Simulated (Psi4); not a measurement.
Psi4 input (wB97X-D/6-31G*):

```
memory 1500 MB

molecule {
1 1
C    -0.05708268    0.68111104    0.00948209
C    -0.04523983   -0.83840280   -0.01842445
O     0.96314195    1.39992048    0.08265507
H    -1.01167625    1.20910978   -0.03638771
O    -1.10523306   -1.38123355   -0.09061027
H     0.93367193   -1.34600616    0.02925089
H     1.82866830    0.93115153    0.12443260
symmetry c1
no_reorient
no_com
}

set {
  basis 6-31G*
  reference rks
  scf_type pk
  dft_radial_points 99
  dft_spherical_points 590
  e_convergence 1e-8
  d_convergence 1e-7
  maxiter 150
}

e = energy('wb97x-d')
print_out(f'\nFINAL {e:.10f} DIPOLE {variable("CURRENT DIPOLE")[0]:.6f} {variable("CURRENT DIPOLE")[1]:.6f} {variable("CURRENT DIPOLE")[2]:.6f}\n')
```

Problem. What final total energy does it give?

Solution. -228.01491 Eh.
